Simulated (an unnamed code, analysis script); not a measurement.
## EuAl2Ge2: anisotropy, cost against accuracy: cost of one run

unnamed code; unnamed-code DFT on spinors with self-consistent spin-orbit coupling, moments typed along an axis; PBEsol+U, PAW set soft_1; PAW set soft_1. The cell holds 5 atoms.

Input file input.yaml:

```yaml
crystal:
  lattice:
    - [4.214, 0.0, 0.0]
    - [-2.107, 3.6494310515, 0.0]
    - [0.0, 0.0, 7.32]
  atoms:
    - { symbol: Eu, position: [0.0, 0.0, 0.0], spin: 6.9, spin_axis: [0.0, 1.0, 0.0] }
    - { symbol: Al, position: [0.3333333333, 0.6666666667, 0.6383] }
    - { symbol: Al, position: [0.6666666667, 0.3333333333, 0.3617] }
    - { symbol: Ge, position: [0.3333333333, 0.6666666667, 0.2684] }
    - { symbol: Ge, position: [0.6666666667, 0.3333333333, 0.7316] }
kpoints:
  mp_grid: { grid: [8, 8, 4] }
hamiltonian:
  xc: pbesol
  hubbard:
    projectors: ortho-atomic
    sites: [{ species: Eu, l: f, u_eff: 6.0 }]
  pseudopotentials: { kind: paw_fr, paw: { folder: soft_1 }, xc_functional: pbe }
scf:
  occupations: { method: fermi_dirac, width: 0.05 }
  max_iter: 120
  convergence: { dr2_threshold: 1.0e-08 }
basis:
  ecutwfc: 420.0
magnetization:
  noncollinear: true
  spin_orbit: true
output:
  hubbard: { sites: [{ species: Eu, l: f }] }
```

The run is started by

```sh
$ dft run input.yaml --threads 2 --pin off --max-ram 5632MiB --backend cpu --events-out ev --progress --plain --runs-dir out
```

For reference, a run of the same kind (5 atoms, 35 k-points, 62 bands, 2,203 plane waves and two-component spinors; 23 SCF cycles) took 2.6 min and 1.2 GiB on the same hardware.

**Question.** How long does this run take on 2 threads of Arm Neoverse V2, shared host, and how much memory does it need?

A cutoff of 420 eV is a sphere of radius 10.5 Å⁻¹, so a cell of 113 Å³ holds about V·G³/6π² = 2,200 plane waves. Symmetry cuts the 8×8×4 mesh from 256 to 78 points. The run has 78 k-points, 62 bands, 2,203 plane waves and two-component spinors. Taking the work of a cycle as k-points × spins × bands × plane waves, that is 2.2 times the reference, or 5.7 min at the reference's 23 cycles. The run needed as many. One copy of the wavefunctions takes 0.32 GiB at 16 bytes a coefficient, against 0.14 GiB in the reference; grids, projectors and work arrays come on top. Measured: about 5.3 min, with a peak of 1.8 GiB. The estimate holds within 25 %.

[Logs and program files are shortened in this print: banners, set-up blocks, solver, clock and traceback lines can be left out without a mark of their own.]

[Logs are printed without paths, hosts, clocks, repeated set-up lines and the standing remarks that a program may print on its own settings, such as how far it seeks lower states.]

[Hosts, paths, dates, database ids (printed as entryN), source tags and the programs' standing remarks are cut or masked in the printed files.]
